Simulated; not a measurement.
Input:
A basis named .json is the Basis Set Exchange file of that set.

Input for the program:
```yaml
crystal:
  periodic: [false, false, false]
  atoms:
    - {symbol: Si, position_ang: [-0.00252809, 0.20600786, 1.26483190]}
    - {symbol: Si, position_ang: [0.00028961, -0.07169697, -1.09448491]}
    - {symbol: H, position_ang: [-1.11366971, -0.83677321, 1.45814679]}
    - {symbol: H, position_ang: [1.14538885, -0.79653817, 1.45610886]}
    - {symbol: H, position_ang: [0.02391269, -1.43144842, -1.75384508]}
    - {symbol: H, position_ang: [-1.18398486, 0.57133264, -1.77157706]}
    - {symbol: H, position_ang: [1.15969169, 0.61307477, -1.77369133]}
basis:
  gaussian:
    orbitals: cc-pwCVTZ.json
total_charge: -1
magnetization: {spin_polarized: false}
correlation: {method: ccsd_t, frozen_orbitals: {H: 0, Si: 1}}
```

### Question
What final total energy does it print?

### Answer
-581.63325 Eh (CCSD(T,core; 1s of Na to Cl frozen)/cc-pwCVTZ). The run takes around 80 core-seconds (rough).

It need not be the lowest isomer of its formula. Whether it binds its extra electron was not tested at this geometry.
